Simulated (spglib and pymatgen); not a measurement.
Film: In3SnAu4, Pmm2 (No. 25), a = 3.7694 Å, b = 4.2398 Å, c = 10.6837 Å, α = β = γ = 90.00°.

Substrate: SrTiO3, Pm-3m (No. 221), a = b = c = 3.9127 Å, α = β = γ = 90.00°; face (111).

Problem. How well do low-index faces of In3SnAu4 match SrTiO3 (111)? Give a small common cell within about 3 % in length and 1 % in angle.

Solution. Several could match; the one computed here: lattice matching after Zur and McGill, cells up to 250 Å², about 3 % in length and 1 % in angle, strain as put on the film; geometry alone, chemistry at the interface ignored.

```tsv
film face	film meshes	substrate meshes	area (Å²)	side 1 (Å)	side 2 (Å)	angle (°)	strain 1 (%)	strain 2 (%)
(100)	none	–	–	–	–	–	–	–
(010)	none	–	–	–	–	–	–	–
(001)	15	9	238.6	5.53	43.22	86.3	-2.5	+2.1
(110)	none	–	–	–	–	–	–	–
```

SrTiO3: Structure: Materials Project mp-5229, relaxed with DFT.

The structure is the DFT-relaxed one (GGA, GGA+U or r2SCAN) of Materials Project entry mp-1223891. Worked out with spglib and pymatgen to 0.01 Å.
